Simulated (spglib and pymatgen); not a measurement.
Simulated powder pattern, Cu Kα, λ = 1.54184 Å (kinematic, ideal powder, no thermal factors, no anomalous dispersion; the 14 strongest lines at most, above 1 %, up to 2θ = 90°):

| 2θ (°) | I/Imax (%) |
|---|---|
| 21.77 | 100 |
| 28.24 | 12 |
| 28.32 | 9.1 |
| 30.82 | 29 |
| 35.86 | 5.6 |
| 36.11 | 20 |
| 38.32 | 11 |
| 42.08 | 6.7 |
| 42.50 | 6.6 |
| 42.62 | 7.4 |
| 51.16 | 6.9 |
| 53.26 | 7.2 |
| 61.67 | 16 |
| 68.32 | 5.3 |

Problem. To which candidate does the pattern belong?
(A) Ga2NiO4, Imma (No. 74), a = 5.7903 Å, b = 5.9144 Å, c = 8.2641 Å, α = β = γ = 90.00°
(B) GaAsO4, C222₁ (No. 20), a = 7.0235 Å, b = 7.0480 Å, c = 7.1418 Å, α = β = γ = 90.00°
(C) GaBO3, R-3c, hexagonal axes (No. 167), a = b = 4.5764 Å, c = 14.2138 Å, α = β = 90.00°, γ = 120.00°
(D) Cs3GaO3, C2/m (No. 12), a = 7.7343 Å, b = 12.1348 Å, c = 7.2465 Å, α = γ = 90.00°, β = 105.70°

Solution. B, GaAsO4, C222₁ (No. 20), a = 7.0235 Å, b = 7.0480 Å, c = 7.1418 Å, α = β = γ = 90.00°

Other candidates: Ga2NiO4, DFT-relaxed, Materials Project mp-35236; GaBO3, DFT-relaxed, Materials Project mp-1078259; Cs3GaO3, DFT-relaxed, Materials Project mp-1178422.

Structure: Materials Project mp-1102977, relaxed with DFT. By spglib and pymatgen, symprec 0.01 Å.
